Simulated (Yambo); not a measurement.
Yambo run on MgTe (NiAs type, space group P6_3/mmc, No. 194). The wavefunctions come from this Quantum ESPRESSO step (PBE, PseudoDojo stringent norm-conserving files, scalar-relativistic):

```
&CONTROL
  calculation = 'nscf'
  pseudo_dir = './pseudo'
  outdir = './out'
/
&SYSTEM
  ibrav = 0
  nat = 4
  ntyp = 2
  ecutwfc = 106.6
  ecutrho = 426.4
  occupations = 'fixed'
  force_symmorphic = .true.
  nbnd = 472
/
&ELECTRONS
  conv_thr = 4e-09
  diago_full_acc = .true.
  diago_thr_init = 1e-08
/
ATOMIC_SPECIES
Mg 24.3050 Mg.upf
Te 127.6000 Te.upf
CELL_PARAMETERS angstrom
  4.181747687056   0.000000000000   0.000000000000
 -2.090873843528   3.621499729208   0.000000000000
  0.000000000000   0.000000000000   6.808913980000
ATOMIC_POSITIONS crystal
Mg   0.000000000000   0.000000000000   0.500000000000
Mg   0.000000000000   0.000000000000   0.000000000000
Te   0.333333333333   0.666666666667   0.250000000000
Te   0.666666666667   0.333333333333   0.750000000000
K_POINTS automatic
3 3 2 0 0 0
```

Yambo input:

```
rim_cut
gw0
dyson
el_el_corr
HF_and_locXC
ppa
em1d
RandQpts= 1000000
RandGvec= 1 Ry
EXXRLvcs= 106.6 Ry
VXCRLvcs= 426.4 Ry
Chimod= "HARTREE"
% BndsRnXp
 17 | 471 |
%
NGsBlkXp= 15 Ry
% LongDrXp
 1.0 | 1.0 | 1.0 |
%
PPAPntXp= 27.2114 eV
% GbndRnge
 1 | 471 |
%
GTermKind= "BG"
DysSolver= "n"
ExtendOut
% QPkrange
 1 | 1 | 34 | 35 |
 2 | 2 | 34 | 35 |
 5 | 5 | 34 | 35 |
 6 | 6 | 34 | 35 |
%
```

k points by index: 1 = Γ, 2 = A, 5 = K, 6 = H.

The o-*.qp file then holds:

```
#    K-point    Band    Eo [eV]    E [eV]    E-Eo [eV]    Vxc [eV]    Vnlxc [eV]    Sc|Eo [eV]    Sc|E [eV]    dSc/dw|Eo [eV]    Re(Z)    Im(Z)
#
    1    34    0.000000    -0.762302    -0.762302    -13.09350    -14.77264    0.717773    0.916839    -7.105087    0.792951    -0.001481
    1    35    1.998648    2.300072    0.301424    -11.80246    -7.411955    -4.014995    -4.089083    -6.685304    0.802771    -0.001466
    2    34    -0.365994    -1.234942    -0.868948    -12.77965    -14.94140    1.061830    1.292803    -7.232053    0.790028    -0.001547
    2    35    3.037782    3.246782    0.209000    -10.62046    -6.209052    -4.150333    -4.202406    -6.774774    0.800658    -0.001613
    5    34    -2.239951    -3.111887    -0.871936    -11.33559    -13.88671    1.436467    1.679189    -7.573754    0.782267    -0.001627
    5    35    0.843833    0.980804    0.136971    -9.634368    -6.004731    -3.459100    -3.492667    -6.662855    0.803303    -0.001484
    6    34    -0.726076    -1.570328    -0.844252    -12.48437    -14.51618    0.964018    1.187555    -7.204003    0.790672    -0.001534
    6    35    3.427097    3.631147    0.204051    -10.39079    -5.998842    -4.135484    -4.187894    -6.983390    0.795772    -0.001730
```
(The two width columns are left out.) Convergence of these settings isn't established.

Spin-orbit coupling is not included.

Geometry relaxed with PBEsol.

This is not the ordinary phase of the substance; no match was found in the copy of COD used, and its stability was not checked.
